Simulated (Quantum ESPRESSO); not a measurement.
# How the smearing moves the magnetism of MnAu3

How much do the magnetic results of MnAu3 hang on the smearing?

Calculated with Quantum ESPRESSO 7.5; LDA; plane waves with GBRV 1.5 LDA potentials, no spin-orbit coupling (settings of the first rung).

## Step 1: Starting point

The structure is cubic, space group Pm-3m (No. 221). The conventional cell has a = 4.081 Å, b = 4.081 Å, c = 4.081 Å, α = 90.00°, β = 90.00°, γ = 90.00°. Nearest to Mn lie 12 Au at 2.89 Å. Nearest to Au lie 4 Mn at 2.89 Å and 8 Au at 2.89 Å. Farther neighbours are not listed.

The cell comes from Materials Project 2023-11-01, a database of computed structures, and need not be the stable phase.

## Step 2: Rung 1, start ferro +

ASE passes magmoms on as starting_magnetization. pw.x reads values of 1 or more as Bohr magnetons; where all are smaller, it reads them as fractions of the valence charge.

File pw.py:

```python
from ase import Atoms
from ase.calculators.espresso import Espresso, EspressoProfile

atoms = Atoms(['Mn', 'Au', 'Au', 'Au'],
    cell=[[4.081319, 0.0, 0.0],
         [0.0, 4.081319, 0.0],
         [0.0, 0.0, 4.081319]],
    scaled_positions=[[0.0, 0.0, 0.0],
         [0.0, 0.5, 0.5],
         [0.5, 0.0, 0.5],
         [0.5, 0.5, 0.0]],
    pbc=True,
    magmoms=[3.5, 0.0, 0.0, 0.0])
input_data = {
    'control': {'calculation': 'scf', 'prefix': 'pwscf', 'outdir': './tmp', 'disk_io': 'nowf', 'tprnfor': True, 'tstress': True},
    'system': {'ecutwfc': 40.0, 'ecutrho': 280.0, 'nbnd': 35, 'occupations': 'smearing', 'smearing': 'fd', 'degauss': 0.02204959, 'nspin': 2},
    'electrons': {'conv_thr': 8e-09, 'electron_maxstep': 150, 'mixing_beta': 0.3},
}
atoms.calc = Espresso(
    profile=EspressoProfile(command='mpirun -n 2 pw.x -nk 2', pseudo_dir='pseudo'),
    pseudopotentials={'Au': 'au_lda_v1.uspp.F.UPF', 'Mn': 'mn_lda_v1.5.uspp.F.UPF'},
    input_data=input_data,
    kpts=(8, 8, 8),
    koffset=(0, 0, 0))
energy = atoms.get_potential_energy(force_consistent=True)
print(f'free energy: {energy:.6f} eV')
print('site moments (muB):', atoms.get_magnetic_moments().round(3))
```

Command:

```console
$ OMP_NUM_THREADS=1 python3 pw.py > pw.log
```

The program printed:

```text
free energy: -7563.785824 eV
site moments (muB): [3.881 0.065 0.065 0.065]

--- espresso.pwo ---
Program PWSCF v.7.5 starts

Warning: card &CELL ignored
Warning: card &FCP ignored
Warning: card &RISM ignored

     Message from routine setup:
     using ibrav=0 with symmetry is DISCOURAGED, use correct ibrav instead

     K-points division:     npool     =       2
     Subspace diagonalization in iterative solution of the eigenvalue problem:

     bravais-lattice index     =            0
     lattice parameter (alat)  =       7.7126  a.u.
     unit-cell volume          =     458.7734 (a.u.)^3
     number of atoms/cell      =            4
     number of atomic types    =            2
     number of electrons       =        48.00
     number of Kohn-Sham states=           35
     kinetic-energy cutoff     =      40.0000  Ry
     charge density cutoff     =     280.0000  Ry
     scf convergence threshold =      8.0E-09
     mixing beta               =       0.3000
     number of iterations used =            8  plain     mixing
     Exchange-correlation= SLA  PZ   NOGX NOGC
                           (   1   1   0   0   0   0   0)

     celldm(1)=   7.712575  celldm(2)=   0.000000  celldm(3)=   0.000000
     celldm(4)=   0.000000  celldm(5)=   0.000000  celldm(6)=   0.000000

     crystal axes: (cart. coord. in units of alat)
               a(1) = (   1.000000   0.000000   0.000000 )
               a(2) = (   0.000000   1.000000   0.000000 )
               a(3) = (   0.000000   0.000000   1.000000 )

     reciprocal axes: (cart. coord. in units 2 pi/alat)
               b(1) = (  1.000000  0.000000  0.000000 )
               b(2) = (  0.000000  1.000000  0.000000 )
               b(3) = (  0.000000  0.000000  1.000000 )

     PseudoPot. # 1 for Mn read from file:
     mn_lda_v1.5.uspp.F.UPF
     Pseudo is Ultrasoft + core correction, Zval = 15.0

     PseudoPot. # 2 for Au read from file:
     au_lda_v1.uspp.F.UPF
     Pseudo is Ultrasoft + core correction, Zval = 11.0

     atomic species   valence    mass     pseudopotential
     Mn               15.00    54.93804     Mn( 1.00)
     Au               11.00   196.96657     Au( 1.00)

     Starting magnetic structure
     atomic species   magnetization
     Mn              0.233
     Au              0.000

     48 Sym. Ops., with inversion, found

   Cartesian axes

     site n.     atom                  positions (alat units)
         1        Mn     tau(   1) = (   0.0000000   0.0000000   0.0000000  )
         2        Au     tau(   2) = (   0.0000000   0.5000000   0.5000000  )
         3        Au     tau(   3) = (   0.5000000   0.0000000   0.5000000  )
         4        Au     tau(   4) = (   0.5000000   0.5000000   0.0000000  )

     number of k points=    35  Fermi-Dirac smearing, width (Ry)=  0.0220
                       cart. coord. in units 2pi/alat
        k(    1) = (   0.0000000   0.0000000   0.0000000), wk =   0.0019531
        k(    2) = (   0.0000000   0.0000000   0.1250000), wk =   0.0117188
        k(    3) = (   0.0000000   0.0000000   0.2500000), wk =   0.0117188
        k(    4) = (   0.0000000   0.0000000   0.3750000), wk =   0.0117188
        k(    5) = (   0.0000000   0.0000000  -0.5000000), wk =   0.0058594
        [... 30 further k-points ...]

     Dense  grid:    36257 G-vectors     FFT dimensions: (  45,  45,  45)

     Smooth grid:    15659 G-vectors     FFT dimensions: (  32,  32,  32)

     Check: negative core charge=   -0.000012
     Generating pointlists ...
     new r_m :   0.2917 (alat units)  2.2496 (a.u.) for type    1
     new r_m :   0.2917 (alat units)  2.2496 (a.u.) for type    2

     Initial potential from superposition of free atoms

     starting charge      47.4997, renormalised to      48.0000
     Starting wfcs are   40 randomized atomic wfcs

     Self-consistent Calculation

     iteration #  1     ecut=    40.00 Ry     beta= 0.30
     Davidson diagonalization with overlap
     ethr =  1.00E-02,  avg # of iterations =  3.3

     total energy              =    -555.26970199 Ry
     estimated scf accuracy    <       1.99534630 Ry

     total magnetization       =     3.29 Bohr mag/cell
     absolute magnetization    =     3.34 Bohr mag/cell

     iteration #  2     ecut=    40.00 Ry     beta= 0.30
     Davidson diagonalization with overlap
     ethr =  4.16E-03,  avg # of iterations =  2.0

     total energy              =    -555.33806485 Ry
     estimated scf accuracy    <       6.97210558 Ry

     total magnetization       =     1.79 Bohr mag/cell
     absolute magnetization    =     1.88 Bohr mag/cell

     [... further iterations left out ...]

     iteration # 12     ecut=    40.00 Ry     beta= 0.30
     Davidson diagonalization with overlap
     ethr =  4.73E-09,  avg # of iterations =  1.5

     negative rho (up, down):  0.000E+00 1.201E-04

     total energy              =    -555.92805286 Ry
     estimated scf accuracy    <       0.00000014 Ry

     total magnetization       =     4.19 Bohr mag/cell
     absolute magnetization    =     4.28 Bohr mag/cell

     iteration # 13     ecut=    40.00 Ry     beta= 0.30
     Davidson diagonalization with overlap
     ethr =  2.89E-10,  avg # of iterations =  2.5

     negative rho (up, down):  0.000E+00 1.202E-04

     Magnetic moment per site  (integrated on atomic sphere of radius R)
     atom   1 (R=0.292)  charge= 13.7483  magn=  3.8813
     atom   2 (R=0.292)  charge=  9.3808  magn=  0.0647
     atom   3 (R=0.292)  charge=  9.3808  magn=  0.0647
     atom   4 (R=0.292)  charge=  9.3808  magn=  0.0647

     End of self-consistent calculation

     [... lines left out ...]
     the Fermi energy is    14.6695 ev

!    total energy              =    -555.92805288 Ry
     estimated scf accuracy    <          1.8E-09 Ry
     smearing contrib. (-TS)   =      -0.05253705 Ry
     internal energy E=F+TS    =    -555.87551583 Ry

     The total energy is F=E-TS. E is the sum of the following terms:
     one-electron contribution =     -88.05907385 Ry
     hartree contribution      =      90.61293202 Ry
     xc contribution           =    -212.50887163 Ry
     ewald contribution        =    -345.92050237 Ry

     total magnetization       =     4.19 Bohr mag/cell
     absolute magnetization    =     4.28 Bohr mag/cell

     convergence has been achieved in  13 iterations

     negative rho (up, down):  0.000E+00 1.202E-04

     Forces acting on atoms (cartesian axes, Ry/au):

     atom    1 type  1   force =     0.00000000    0.00000000    0.00000000
     atom    2 type  2   force =     0.00000000    0.00000000    0.00000000
     atom    3 type  2   force =     0.00000000    0.00000000    0.00000000
     atom    4 type  2   force =     0.00000000    0.00000000    0.00000000

     Total force =     0.000000     Total SCF correction =     0.000000

     Computing stress (Cartesian axis) and pressure

     negative rho (up, down):  0.000E+00 1.202E-04
          total   stress  (Ry/bohr**3)                   (kbar)     P=      -98.12
  -0.00066704   0.00000000   0.00000000          -98.12        0.00        0.00
   0.00000000  -0.00066704   0.00000000            0.00      -98.12        0.00
   0.00000000   0.00000000  -0.00066704            0.00        0.00      -98.12

=------------------------------------------------------------------------------=
   JOB DONE.
=------------------------------------------------------------------------------=
```

Wall time 43 s (2 MPI ranks of Arm Neoverse V2, shared host); peak memory 0.49 GiB.

Spin moment in the atom's sphere by atom:

```csv
atom,spin moment in the atom's sphere (μB)
Mn1,3.88
Au2,0.06
Au3,0.06
Au4,0.06
```

Numbers from this step:

```yaml
magnetization: 4.185 μB
final_state: ferromagnetic
```

## Step 3: Rung 2, start ferro +

pw.py: that of step 2 with these lines changed.

```diff
@@ -15,3 +15,3 @@
     'control': {'calculation': 'scf', 'prefix': 'pwscf', 'outdir': './tmp', 'disk_io': 'nowf', 'tprnfor': True, 'tstress': True},
-    'system': {'ecutwfc': 40.0, 'ecutrho': 280.0, 'nbnd': 35, 'occupations': 'smearing', 'smearing': 'fd', 'degauss': 0.02204959, 'nspin': 2},
+    'system': {'ecutwfc': 40.0, 'ecutrho': 280.0, 'nbnd': 35, 'occupations': 'smearing', 'smearing': 'fd', 'degauss': 0.00734986, 'nspin': 2},
     'electrons': {'conv_thr': 8e-09, 'electron_maxstep': 150, 'mixing_beta': 0.3},
```

Command:

```console
$ OMP_NUM_THREADS=1 python3 pw.py > pw.log
```

The program printed:

```text
     [... lines left out ...]
free energy: -7563.456030 eV
site moments (muB): [4.083 0.061 0.061 0.061]
--- espresso.pwo ---
Program PWSCF v.7.5 starts
     [... lines left out ...]
     number of atoms/cell      =            4
     [... lines left out ...]
     number of electrons       =        48.00
     number of Kohn-Sham states=           35
     kinetic-energy cutoff     =      40.0000  Ry
     charge density cutoff     =     280.0000  Ry
     scf convergence threshold =      8.0E-09
     [... lines left out ...]
     48 Sym. Ops., with inversion, found
     [... lines left out ...]
     number of k points=    35  Fermi-Dirac smearing, width (Ry)=  0.0073
     [... lines left out ...]
     iteration # 14     ecut=    40.00 Ry     beta= 0.30
     [... lines left out ...]
     Magnetic moment per site  (integrated on atomic sphere of radius R)
     atom   1 (R=0.292)  charge= 13.7180  magn=  4.0829
     atom   2 (R=0.292)  charge=  9.3867  magn=  0.0610
     atom   3 (R=0.292)  charge=  9.3867  magn=  0.0610
     atom   4 (R=0.292)  charge=  9.3867  magn=  0.0610
     [... lines left out ...]
     the Fermi energy is    14.7425 ev
!    total energy              =    -555.90381342 Ry
     estimated scf accuracy    <          8.7E-10 Ry
     smearing contrib. (-TS)   =      -0.00620714 Ry
     [... lines left out ...]
     total magnetization       =     4.37 Bohr mag/cell
     absolute magnetization    =     4.49 Bohr mag/cell
     convergence has been achieved in  14 iterations
     [... lines left out ...]
     Total force =     0.000000     Total SCF correction =     0.000000
     [... lines left out ...]
          total   stress  (Ry/bohr**3)                   (kbar)     P=      -92.08
     [... lines left out ...]
```

Run time: 45 s. Hardware: 2 MPI ranks; peak memory 0.5 GiB.

Spin moment in the atom's sphere by atom:

```csv
atom,spin moment in the atom's sphere (μB)
Mn1,4.08
Au2,0.06
Au3,0.06
Au4,0.06
```

This step gave:

```yaml
magnetization: 4.366 μB
final_state: ferromagnetic
```

## Step 4: Rung 3, start ferro +

pw.py: that of step 3 with these lines changed.

```diff
@@ -15,3 +15,3 @@
     'control': {'calculation': 'scf', 'prefix': 'pwscf', 'outdir': './tmp', 'disk_io': 'nowf', 'tprnfor': True, 'tstress': True},
-    'system': {'ecutwfc': 40.0, 'ecutrho': 280.0, 'nbnd': 35, 'occupations': 'smearing', 'smearing': 'fd', 'degauss': 0.00734986, 'nspin': 2},
+    'system': {'ecutwfc': 40.0, 'ecutrho': 280.0, 'nbnd': 35, 'occupations': 'smearing', 'smearing': 'fd', 'degauss': 0.00183747, 'nspin': 2},
     'electrons': {'conv_thr': 8e-09, 'electron_maxstep': 150, 'mixing_beta': 0.3},
```

Command:

```console
$ OMP_NUM_THREADS=1 python3 pw.py > pw.log
```

The program printed:

```text
     [... lines left out ...]
free energy: -7563.419044 eV
site moments (muB): [4.101 0.051 0.051 0.051]
--- espresso.pwo ---
Program PWSCF v.7.5 starts
     [... lines left out ...]
     number of atoms/cell      =            4
     [... lines left out ...]
     number of electrons       =        48.00
     number of Kohn-Sham states=           35
     kinetic-energy cutoff     =      40.0000  Ry
     charge density cutoff     =     280.0000  Ry
     scf convergence threshold =      8.0E-09
     [... lines left out ...]
     48 Sym. Ops., with inversion, found
     [... lines left out ...]
     number of k points=    35  Fermi-Dirac smearing, width (Ry)=  0.0018
     [... lines left out ...]
     iteration # 13     ecut=    40.00 Ry     beta= 0.30
     [... lines left out ...]
     Magnetic moment per site  (integrated on atomic sphere of radius R)
     atom   1 (R=0.292)  charge= 13.7126  magn=  4.1013
     atom   2 (R=0.292)  charge=  9.3880  magn=  0.0509
     atom   3 (R=0.292)  charge=  9.3880  magn=  0.0509
     atom   4 (R=0.292)  charge=  9.3880  magn=  0.0509
     [... lines left out ...]
     the Fermi energy is    14.7480 ev
!    total energy              =    -555.90109503 Ry
     estimated scf accuracy    <          2.2E-09 Ry
     smearing contrib. (-TS)   =      -0.00030590 Ry
     [... lines left out ...]
     total magnetization       =     4.34 Bohr mag/cell
     absolute magnetization    =     4.50 Bohr mag/cell
     convergence has been achieved in  13 iterations
     [... lines left out ...]
     Total force =     0.000000     Total SCF correction =     0.000000
     [... lines left out ...]
          total   stress  (Ry/bohr**3)                   (kbar)     P=      -90.95
     [... lines left out ...]
```

Run time: 44 s. Hardware: 2 MPI ranks; peak memory 0.49 GiB; 88 s of CPU time.

Numbers from this step:

| Item | Value |
| --- | --- |
| magnetization | 4.341 μB |
| final state | ferromagnetic |
| largest moment | 4.101 μB |

## Step 5: Rung 4, start ferro +

pw.py: that of step 4 with these lines changed.

```diff
@@ -15,3 +15,3 @@
     'control': {'calculation': 'scf', 'prefix': 'pwscf', 'outdir': './tmp', 'disk_io': 'nowf', 'tprnfor': True, 'tstress': True},
-    'system': {'ecutwfc': 40.0, 'ecutrho': 280.0, 'nbnd': 35, 'occupations': 'smearing', 'smearing': 'fd', 'degauss': 0.00183747, 'nspin': 2},
+    'system': {'ecutwfc': 40.0, 'ecutrho': 280.0, 'nbnd': 35, 'occupations': 'smearing', 'smearing': 'gaussian', 'degauss': 0.00999582, 'nspin': 2},
     'electrons': {'conv_thr': 8e-09, 'electron_maxstep': 150, 'mixing_beta': 0.3},
```

Command:

```console
$ OMP_NUM_THREADS=1 python3 pw.py > pw.log
```

The program printed:

```text
     [... lines left out ...]
free energy: -7563.426604 eV
site moments (muB): [4.106 0.057 0.057 0.057]
--- espresso.pwo ---
Program PWSCF v.7.5 starts
     [... lines left out ...]
     number of atoms/cell      =            4
     [... lines left out ...]
     number of electrons       =        48.00
     number of Kohn-Sham states=           35
     kinetic-energy cutoff     =      40.0000  Ry
     charge density cutoff     =     280.0000  Ry
     scf convergence threshold =      8.0E-09
     [... lines left out ...]
     48 Sym. Ops., with inversion, found
     [... lines left out ...]
     number of k points=    35  Gaussian smearing, width (Ry)=  0.0100
     [... lines left out ...]
     iteration # 13     ecut=    40.00 Ry     beta= 0.30
     [... lines left out ...]
     Magnetic moment per site  (integrated on atomic sphere of radius R)
     atom   1 (R=0.292)  charge= 13.7131  magn=  4.1061
     atom   2 (R=0.292)  charge=  9.3876  magn=  0.0572
     atom   3 (R=0.292)  charge=  9.3876  magn=  0.0572
     atom   4 (R=0.292)  charge=  9.3876  magn=  0.0572
     [... lines left out ...]
     the Fermi energy is    14.7499 ev
!    total energy              =    -555.90165069 Ry
     estimated scf accuracy    <          7.4E-09 Ry
     smearing contrib. (-TS)   =      -0.00152238 Ry
     [... lines left out ...]
     total magnetization       =     4.37 Bohr mag/cell
     absolute magnetization    =     4.51 Bohr mag/cell
     convergence has been achieved in  13 iterations
     [... lines left out ...]
     Total force =     0.000000     Total SCF correction =     0.000000
     [... lines left out ...]
          total   stress  (Ry/bohr**3)                   (kbar)     P=      -90.80
     [... lines left out ...]
```

Run time: 43 s. Hardware: 2 MPI ranks; peak memory 0.38 GiB.

This step gave:

```yaml
magnetization: 4.373 μB
final_state: ferromagnetic
largest_moment: 4.106 μB
```

## Step 6: Rung 5, start ferro +

pw.py: that of step 5 with these lines changed.

```diff
@@ -15,3 +15,3 @@
     'control': {'calculation': 'scf', 'prefix': 'pwscf', 'outdir': './tmp', 'disk_io': 'nowf', 'tprnfor': True, 'tstress': True},
-    'system': {'ecutwfc': 40.0, 'ecutrho': 280.0, 'nbnd': 35, 'occupations': 'smearing', 'smearing': 'gaussian', 'degauss': 0.00999582, 'nspin': 2},
+    'system': {'ecutwfc': 40.0, 'ecutrho': 280.0, 'nbnd': 35, 'occupations': 'smearing', 'smearing': 'mp', 'degauss': 0.01469973, 'nspin': 2},
     'electrons': {'conv_thr': 8e-09, 'electron_maxstep': 150, 'mixing_beta': 0.3},
```

Command:

```console
$ OMP_NUM_THREADS=1 python3 pw.py > pw.log
```

The program printed:

```text
     [... lines left out ...]
free energy: -7563.414519 eV
site moments (muB): [4.118 0.056 0.056 0.056]
--- espresso.pwo ---
Program PWSCF v.7.5 starts
     [... lines left out ...]
     number of atoms/cell      =            4
     [... lines left out ...]
     number of electrons       =        48.00
     number of Kohn-Sham states=           35
     kinetic-energy cutoff     =      40.0000  Ry
     charge density cutoff     =     280.0000  Ry
     scf convergence threshold =      8.0E-09
     [... lines left out ...]
     48 Sym. Ops., with inversion, found
     [... lines left out ...]
     number of k points=    35  Methfessel-Paxton smearing, width (Ry)=  0.0147
     [... lines left out ...]
     iteration # 13     ecut=    40.00 Ry     beta= 0.30
     [... lines left out ...]
     Magnetic moment per site  (integrated on atomic sphere of radius R)
     atom   1 (R=0.292)  charge= 13.7106  magn=  4.1185
     atom   2 (R=0.292)  charge=  9.3880  magn=  0.0565
     atom   3 (R=0.292)  charge=  9.3880  magn=  0.0565
     atom   4 (R=0.292)  charge=  9.3880  magn=  0.0565
     [... lines left out ...]
     the Fermi energy is    14.7544 ev
!    total energy              =    -555.90076241 Ry
     estimated scf accuracy    <          3.7E-09 Ry
     smearing contrib. (-TS)   =       0.00046276 Ry
     [... lines left out ...]
     total magnetization       =     4.38 Bohr mag/cell
     absolute magnetization    =     4.52 Bohr mag/cell
     convergence has been achieved in  13 iterations
     [... lines left out ...]
     Total force =     0.000000     Total SCF correction =     0.000000
     [... lines left out ...]
          total   stress  (Ry/bohr**3)                   (kbar)     P=      -90.62
     [... lines left out ...]
```

It took 43 s on 2 MPI ranks; peak memory 0.42 GiB.

Read from the output:

| Quantity | Value |
| --- | --- |
| magnetization | 4.382 μB |
| final state | ferromagnetic |
| largest moment | 4.119 μB |

(Continued in part 2 of 2.)

[Logs and program files are shortened in this print: banners, set-up blocks, solver, clock and traceback lines can be left out without a mark of their own.]

[Logs are printed without paths, hosts, clocks, repeated set-up lines and the standing remarks that a program may print on its own settings, such as how far it seeks lower states.]

[Hosts, paths, dates, database ids (printed as entryN), source tags and the programs' standing remarks are cut or masked in the printed files.]

[Where a cell is said to come from a database of computed structures, the database is the Materials Project.]
